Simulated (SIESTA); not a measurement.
Band structure of LiMg (P1, 4 atoms in the cell).

```yaml
crystal:
  lattice:
    - [5.69707, -1.54409, 0.00000]
    - [5.69707, 1.54409, 0.00000]
    - [-2.44633, 0.00000, 4.76380]
  atoms:
    - { symbol: Li, position: [0.38775, 0.35468, 0.71732] }
    - { symbol: Li, position: [0.60372, 0.63891, 0.28972] }
    - { symbol: Mg, position: [0.13178, 0.12768, 0.79860] }
    - { symbol: Mg, position: [0.87675, 0.87872, 0.19436] }
```

Level of theory: SIESTA with GGA PBEsol, numerical atomic orbitals TZP, PseudoDojo PBEsol standard norm-conserving potentials (rewritten from UPF to PSML).

Settings: XC.functional = GGA; XC.authors = PBEsol; potentials = PseudoDojo PBEsol standard; PAO.BasisSize = TZP; PAO.EnergyShift = 0.005 Ry; MeshCutoff = 350 Ry; kgrid.MonkhorstPack = 7 7 4; OccupationFunction = FD; ElectronicTemperature = 0.136 eV; PAO.Polarization.NonPerturbative = true; MaxSCFIterations = 150; SCF.Mixer.Method = Pulay; SCF.Mixer.Weight = 0.1; SCF.Mixer.History = 6.

The starting cell comes from a database of computed structures (which also holds hypothetical and non-ambient phases and stackings), without a prior relaxation at this level. Its atoms were displaced at random from the sites of space group no. 12. Values carry the incompleteness of an atom-centred basis.

Levels in eV from the Fermi level, bands 11 to 16:
```json
[
 {"point": "X", "11": "-2.09", "12": "-1.63", "13": "0.53", "14": "0.87", "15": "3.08", "16": "3.19"},
 {"point": "Γ", "11": "-5.89", "12": "-1.05", "13": "-0.39", "14": "-0.08", "15": "0.09", "16": "2.00"},
 {"point": "Y", "11": "-4.79", "12": "-4.05", "13": "-1.17", "14": "-1.04", "15": "4.01", "16": "4.21"},
 {"point": "L", "11": "-1.39", "12": "-0.99", "13": "-0.22", "14": "0.02", "15": "1.45", "16": "1.94"},
 {"point": "Z", "11": "-5.20", "12": "-3.06", "13": "-1.81", "14": "-1.25", "15": "3.97", "16": "4.71"},
 {"point": "N", "11": "-1.34", "12": "-1.06", "13": "-0.20", "14": "0.05", "15": "1.45", "16": "1.79"},
 {"point": "M", "11": "-4.72", "12": "-4.42", "13": "-0.99", "14": "-0.16", "15": "4.02", "16": "5.03"},
 {"point": "R", "11": "-2.12", "12": "-1.59", "13": "0.58", "14": "0.80", "15": "3.03", "16": "3.09"}
]
```

Bands cross the Fermi level along this path, so the cell is metallic at this level.

Higher empty bands are left out: an atom-centred basis made for the valence describes them poorly.
